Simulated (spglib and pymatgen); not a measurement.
Simulated powder pattern, Cu Kα, λ = 1.54184 Å (kinematic, ideal powder, no thermal factors, no anomalous dispersion; the 14 strongest lines at most, above 1 %, up to 2θ = 90°):

```json
[
 {"2θ (°)": "15.07", "I/Imax (%)": "17"},
 {"2θ (°)": "21.34", "I/Imax (%)": "14"},
 {"2θ (°)": "22.21", "I/Imax (%)": "14"},
 {"2θ (°)": "22.52", "I/Imax (%)": "100"},
 {"2θ (°)": "25.39", "I/Imax (%)": "37"},
 {"2θ (°)": "25.98", "I/Imax (%)": "24"},
 {"2θ (°)": "27.13", "I/Imax (%)": "25"},
 {"2θ (°)": "27.26", "I/Imax (%)": "12"},
 {"2θ (°)": "27.92", "I/Imax (%)": "19"},
 {"2θ (°)": "28.38", "I/Imax (%)": "15"},
 {"2θ (°)": "30.79", "I/Imax (%)": "18"},
 {"2θ (°)": "36.21", "I/Imax (%)": "14"},
 {"2θ (°)": "50.09", "I/Imax (%)": "17"},
 {"2θ (°)": "52.83", "I/Imax (%)": "12"}
]
```

Task: Which structure gives this pattern?
A) S, Fddd, origin choice 1 (No. 70), a = 10.7682 Å, b = 13.1349 Å, c = 24.8979 Å, α = β = γ = 90.00°
B) S, C2/c (No. 15), a = 19.8116 Å, b = 9.7123 Å, c = 9.0353 Å, α = γ = 90.00°, β = 100.72°
C) S, P2/c (No. 13), a = 8.4292 Å, b = 13.3806 Å, c = 9.5189 Å, α = γ = 90.00°, β = 123.12°
D) S, P2₁/c (No. 14), a = 10.8082 Å, b = 7.4097 Å, c = 16.0940 Å, α = γ = 90.00°, β = 129.58°

Result: A, S, Fddd, origin choice 1 (No. 70), a = 10.7682 Å, b = 13.1349 Å, c = 24.8979 Å, α = β = γ = 90.00°

Other candidates: S, DFT-relaxed, Materials Project mp-557031; S, DFT-relaxed, Materials Project mp-96; S, DFT-relaxed, Materials Project mp-557488.

Coordinates from mp-77 of the Materials Project (computed, not measured). Worked out with spglib and pymatgen to 0.01 Å.
